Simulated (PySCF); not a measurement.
Gas-phase reaction: H2O2 + 2 HBr ⇌ 2 H2O + Br2

Energies from PySCF (xtb for GFN2), thermal terms from the rigid-rotor harmonic-oscillator model, ideal gas at 1 bar. 'Table' is the NASA 1993 thermochemical table (part measured, part estimated). † marks an energy on the PBE0/def2-TZVP geometry and frequencies; other levels use their own. 6-31G* has spherical d functions here. All species are closed-shell singlets. B3LYP is the form with VWN-RPA correlation. Br: all electrons, no relativistic terms. Warning, point group unlike the PBE0 one: H2O2 (GFN2-xTB).

```csv
level,"ΔH°(298 K), kJ"
table,-243.5
B3LYP/def2-TZVP†,-222.1
BLYP/def2-TZVP†,(withheld)
GFN2-xTB,-201.5
HF/6-31G*,(withheld)
M06-2X/def2-TZVP†,-236.3
PBE/def2-SVP,(withheld)
PBE/def2-TZVP†,-214.9
PBE0/def2-QZVP†,-237.2
PBE0/def2-SVP†,-189.8
PBE0/def2-TZVP,-223.7
r2SCAN/def2-TZVP†,(withheld)
```

### Question
What belongs in the gaps?

### Answer

- BLYP/def2-TZVP†, ΔH°(298 K), kJ: -214.0
- HF/6-31G*, ΔH°(298 K), kJ: -203.7
- PBE/def2-SVP, ΔH°(298 K), kJ: -177.1
- r2SCAN/def2-TZVP†, ΔH°(298 K), kJ: -217.4
